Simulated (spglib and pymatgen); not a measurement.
```cif
data_As4Co8La4N4
_chemical_formula_sum 'La4 Co8 As4 N4'
_space_group_name_H-M_alt 'Cmcm'
_space_group_IT_number 63
_space_group_name_Hall '-C 2c 2'
_cell_length_a 3.77029
_cell_length_b 11.06263
_cell_length_c 6.95750
_cell_angle_alpha 90.000
_cell_angle_beta 90.000
_cell_angle_gamma 90.000
loop_
_space_group_symop_operation_xyz
  'x, y, z'
  '-x, -y, -z'
  '-x, -y, z+1/2'
  'x, y, -z+1/2'
  'x, -y, -z'
  '-x, y, z'
  '-x, y, -z+1/2'
  'x, -y, z+1/2'
  'x+1/2, y+1/2, z'
  '-x+1/2, -y+1/2, -z'
  '-x+1/2, -y+1/2, z+1/2'
  'x+1/2, y+1/2, -z+1/2'
  'x+1/2, -y+1/2, -z'
  '-x+1/2, y+1/2, z'
  '-x+1/2, y+1/2, -z+1/2'
  'x+1/2, -y+1/2, z+1/2'
loop_
_atom_site_label
_atom_site_type_symbol
_atom_site_symmetry_multiplicity
_atom_site_Wyckoff_symbol
_atom_site_fract_x
_atom_site_fract_y
_atom_site_fract_z
_atom_site_occupancy
La1 La 4 c 0.00000 0.54330 0.25000 1
Co1 Co 8 f 0.00000 0.16368 0.55267 1
As1 As 4 c 0.00000 0.26984 0.25000 1
N1 N 4 a 0.00000 0.00000 0.00000 1
```

Q: Decompose the zone-centre vibrations into irreducible representations and say which are IR or Raman active.

A: Point group mmm, 10 atoms in the primitive cell, 30 modes. Γ = 4Ag + 3B1g + B2g + 4B3g + 2Au + 6B1u + 6B2u + 4B3u. Acoustic: B1u + B2u + B3u. IR active: 5B1u + 5B2u + 3B3u. Raman active: 4Ag + 3B1g + B2g + 4B3g. Silent: 2Au. (Labels as in phonopy's character tables, standard setting.)

Structure: Materials Project mp-1078291, relaxed with DFT. Analysis: spglib and pymatgen, 0.01 Å.
